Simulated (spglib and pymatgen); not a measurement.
## Si₃Mo₅ structure problem

```yaml
crystal:
  lattice:
    - [7.31997, 0.00000, 0.00000]
    - [-3.65999, 6.33928, 0.00000]
    - [0.00000, 0.00000, 5.06771]
  atoms:
    - { symbol: Si, position: [0.39286, 0.39286, 0.75000] }
    - { symbol: Si, position: [0.60714, 0.60714, 0.25000] }
    - { symbol: Si, position: [0.00000, 0.39286, 0.25000] }
    - { symbol: Si, position: [0.00000, 0.60714, 0.75000] }
    - { symbol: Si, position: [0.60714, 0.00000, 0.75000] }
    - { symbol: Si, position: [0.39286, 0.00000, 0.25000] }
    - { symbol: Mo, position: [0.66667, 0.33333, 0.00000] }
    - { symbol: Mo, position: [0.33333, 0.66667, 0.00000] }
    - { symbol: Mo, position: [0.33333, 0.66667, 0.50000] }
    - { symbol: Mo, position: [0.66667, 0.33333, 0.50000] }
    - { symbol: Mo, position: [0.76020, 0.76020, 0.75000] }
    - { symbol: Mo, position: [0.23980, 0.23980, 0.25000] }
    - { symbol: Mo, position: [0.00000, 0.76020, 0.25000] }
    - { symbol: Mo, position: [0.00000, 0.23980, 0.75000] }
    - { symbol: Mo, position: [0.23980, 0.00000, 0.75000] }
    - { symbol: Mo, position: [0.76020, 0.00000, 0.25000] }
```

Convert this structure to an XYZ file.


```xyz
16
Lattice="7.3200 0.0000 0.0000 -3.6600 6.3393 0.0000 0.0000 0.0000 5.0677" Properties=species:S:1:pos:R:3 pbc="T T T"
Si     1.4379     2.4904     3.8008
Si     2.2221     3.8488     1.2669
Si    -1.4379     2.4904     1.2669
Si    -2.2221     3.8488     3.8008
Si     4.4442     0.0000     3.8008
Si     2.8757     0.0000     1.2669
Mo     3.6600     2.1131     0.0000
Mo     0.0000     4.2262     0.0000
Mo     0.0000     4.2262     2.5339
Mo     3.6600     2.1131     2.5339
Mo     2.7823     4.8191     3.8008
Mo     0.8777     1.5202     1.2669
Mo    -2.7823     4.8191     1.2669
Mo    -0.8777     1.5202     3.8008
Mo     1.7553     0.0000     3.8008
Mo     5.5646     0.0000     1.2669
```

Coordinates from mp-1188373 of the Materials Project (computed, not measured). Analysis: spglib and pymatgen, 0.01 Å.
